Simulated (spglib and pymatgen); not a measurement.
Space group Ibam (No. 72); a = 7.3054 Å, b = 13.8879 Å, c = 6.4139 Å, α = 90.00°, β = 90.00°, γ = 90.00°

```json
[
 {"atom": "Rb", "site": "8j", "symmetry": "..m", "x": "0.3354", "y": "0.3551", "z": "0.0000"},
 {"atom": "Si", "site": "4b", "symmetry": "222", "x": "0.0000", "y": "0.5000", "z": "0.2500"},
 {"atom": "As", "site": "8j", "symmetry": "..m", "x": "0.3394", "y": "0.0954", "z": "0.0000"}
]
```

### Question
Compute the powder pattern for Cu Kα radiation (λ = 1.54184 Å).

### Answer
Simulated powder pattern, Cu Kα, λ = 1.54184 Å (kinematic, ideal powder, no thermal factors, no anomalous dispersion; the 30 strongest lines at most, above 1 %, up to 2θ = 90°):

| 2θ (°) | d (Å) | I/Imax (%) | hkl |
|---|---|---|---|
| 12.75 | 6.944 | 9.1 | (020) |
| 13.70 | 6.465 | 16 | (110) |
| 22.74 | 3.910 | 20 | (130) |
| 24.37 | 3.653 | 14 | (200) |
| 25.66 | 3.472 | 48 | (040) |
| 27.82 | 3.207 | 62 | (002) |
| 28.85 | 3.094 | 100 | (211) |
| 31.76 | 2.817 | 50 | (141) |
| 34.25 | 2.618 | 62 | (231) |
| 35.68 | 2.517 | 16 | (240) |
| 37.31 | 2.410 | 20 | (202) |
| 38.20 | 2.356 | 51 | (042) |
| 43.29 | 2.090 | 14 | (251) |
| 49.86 | 1.829 | 21 | (213) |
| 51.06 | 1.789 | 12 | (332) |
| 51.75 | 1.766 | 12 | (143) |
| 52.51 | 1.743 | 15 | (411) |
| 53.46 | 1.714 | 17 | (233) |
| 55.93 | 1.644 | 9.3 | (172) |
| 55.99 | 1.642 | 12 | (431) |
| 56.33 | 1.633 | 24 | (181) |
| 57.47 | 1.603 | 11 | (004) |
| 58.12 | 1.587 | 8.1 | (402) |
| 60.16 | 1.538 | 12 | (370) |
| 63.95 | 1.456 | 7.1 | (044) |
| 67.54 | 1.387 | 10 | (372) |
| 71.14 | 1.325 | 12 | (183) |
| 86.48 | 1.125 | 7.1 | (1 12 1) |
| 87.98 | 1.110 | 8.3 | (374) |
| 88.86 | 1.101 | 8.1 | (581) |

The structure is the DFT-relaxed one (GGA, GGA+U or r2SCAN) of Materials Project entry mp-6960. Worked out with spglib and pymatgen to 0.01 Å.
